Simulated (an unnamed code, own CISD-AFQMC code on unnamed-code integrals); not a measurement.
H2AlO, SMILES `[OH][AlH-]` (lower singlet; H–O–Al–H torsion 180°) (charge -1, multiplicity 1). This singlet lies 1.11 eV below the relaxed triplet at the level frozen-core CCSD(T)/aug-cc-pVTZ // PBE0-D3(BJ)/def2-TZVPD (unnamed code).

Cartesian coordinates (Å):
```xyz
4

O     -0.7990    -0.4052     0.0317
Al     0.5809     0.7304    -0.0633
H     -1.6198     0.0867    -0.0195
H      1.8379    -0.4119     0.0512
```
Charge -1, spin multiplicity 1.

Frozen-core correlation energies in aug-cc-pVDZ at a geometry from PBE0-D3(BJ)/def2-TZVPD, on an HF energy of -317.97479 Ha (<S^2> = 0.00, restricted and unstable towards unrestricted orbitals). Wave-function levels are from the unnamed code, the walk from an own CISD-AFQMC code on the unnamed code integrals (time step 0.005/Ha, trial state from CCSD amplitudes, largest double 0.10).

```
level     correlation energy (mHa)
--------  ------------------------
MP2                         -287.9
CCSD                        -308.8
CCSD(T)                     -318.3
CCSDT(Q)                    -319.8
```

### Question
What correlation energy does phaseless AFQMC give, and where does it lie among these levels?

### Answer
-319.8 ± 0.4 mHa (one standard error). AFQMC minus each level: MP2 -31.9 mHa, CCSD -11.0 mHa, CCSD(T) -1.5 mHa, CCSDT(Q) +0.1 mHa.
